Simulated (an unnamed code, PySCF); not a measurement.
H4O4Zr, SMILES [OH][Zr]([OH])([OH])[OH], multiplicity 1.

Geometry optimised at r2SCAN-D4/def2-SVP. The spin state was assumed, not searched. The isomer is the one that the SMILES or the coordinates give; other isomers of the formula were not compared. The def2 effective core potentials stand for the cores of Zr; spin–orbit coupling is left out. The values are those of a single conformer.

Vertical ionisation energy (IE) and electron affinity (EA) in eV. Rows of orbital energies are one-electron estimates. Where ΔSCF, EOM or ADC give a negative EA the extra electron is unbound and the value depends on the basis.

```json
[
 {"level": "−ε(HOMO), −ε(LUMO), r2SCAN/def2-TZVP (PySCF)", "IE": "7.16", "EA": "-0.01"},
 {"level": "−ε(HOMO), −ε(LUMO), PBE/def2-TZVP (PySCF)", "IE": "6.78", "EA": "0.63"},
 {"level": "ΔSCF, CAM-B3LYP/def2-SVPD (unnamed code), final states of multiplicity 2 and 2", "IE": "10.99", "EA": "-0.89"},
 {"level": "ΔSCF, PBE/def2-SVPD (unnamed code), final states of multiplicity 2 and 2", "IE": "___", "EA": "___"}
]
```

Question: Complete the blanks. (The exact figures need the calculation; the answer reports its results.)

Answer: 
- ΔSCF, PBE/def2-SVPD (unnamed code), final states of multiplicity 2 and 2, IE: 9.85
- ΔSCF, PBE/def2-SVPD (unnamed code), final states of multiplicity 2 and 2, EA: -0.64

Question: What vertical singlet–triplet gap does ΔSCF give with CAM-B3LYP/def2-SVPD (unnamed code) and with PBE/def2-SVPD (unnamed code)? (The exact figures need the calculation; the answer reports its results.)

Answer: 7.55 and 6.38 eV (triplet above singlet where positive).
